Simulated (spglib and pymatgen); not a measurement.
Space group P6₃/mcm (No. 193); a = b = 9.757 Å, c = 6.663 Å, α = β = 90.00°, γ = 120.00°

```csv
atom,site,symmetry,x,y,z
Ce,4d,3.2,0.3333,0.6667,0.0000
Ce,6g,m2m,0.2805,0.2805,0.7500
Ag,2b,-3.m,0.0000,0.0000,0.0000
Pb,6g,m2m,0.3716,0.3716,0.2500
```

Question: List the spots of the zero-order Laue zone for the beam along [1 -1 0].

Answer: one of each Friedel pair, out to 0.76 1/Å (kinematic intensities, thin crystal, no double diffraction; above 0.5 % of the strongest):

```json
[
 {"hkl": "002", "g (1/Å)": "0.300", "d (Å)": "3.331", "I (%)": "45"},
 {"hkl": "112", "g (1/Å)": "0.363", "d (Å)": "2.751", "I (%)": "93"},
 {"hkl": "1 1 -2", "g (1/Å)": "0.363", "d (Å)": "2.751", "I (%)": "93"},
 {"hkl": "220", "g (1/Å)": "0.410", "d (Å)": "2.439", "I (%)": "0.5"},
 {"hkl": "221", "g (1/Å)": "0.437", "d (Å)": "2.291", "I (%)": "1.4"},
 {"hkl": "2 2 -1", "g (1/Å)": "0.437", "d (Å)": "2.291", "I (%)": "1.4"},
 {"hkl": "222", "g (1/Å)": "0.508", "d (Å)": "1.968", "I (%)": "43"},
 {"hkl": "2 2 -2", "g (1/Å)": "0.508", "d (Å)": "1.968", "I (%)": "43"},
 {"hkl": "004", "g (1/Å)": "0.600", "d (Å)": "1.666", "I (%)": "100"},
 {"hkl": "223", "g (1/Å)": "0.609", "d (Å)": "1.642", "I (%)": "1.0"},
 {"hkl": "2 2 -3", "g (1/Å)": "0.609", "d (Å)": "1.642", "I (%)": "1.0"},
 {"hkl": "330", "g (1/Å)": "0.615", "d (Å)": "1.626", "I (%)": "32"},
 {"hkl": "331", "g (1/Å)": "0.633", "d (Å)": "1.580", "I (%)": "1.4"},
 {"hkl": "3 3 -1", "g (1/Å)": "0.633", "d (Å)": "1.580", "I (%)": "1.4"},
 {"hkl": "333", "g (1/Å)": "0.762", "d (Å)": "1.312", "I (%)": "0.9"},
 {"hkl": "3 3 -3", "g (1/Å)": "0.762", "d (Å)": "1.312", "I (%)": "0.9"}
]
```

Coordinates from mp-1106401 of the Materials Project (computed, not measured). Worked out with spglib and pymatgen to 0.01 Å.
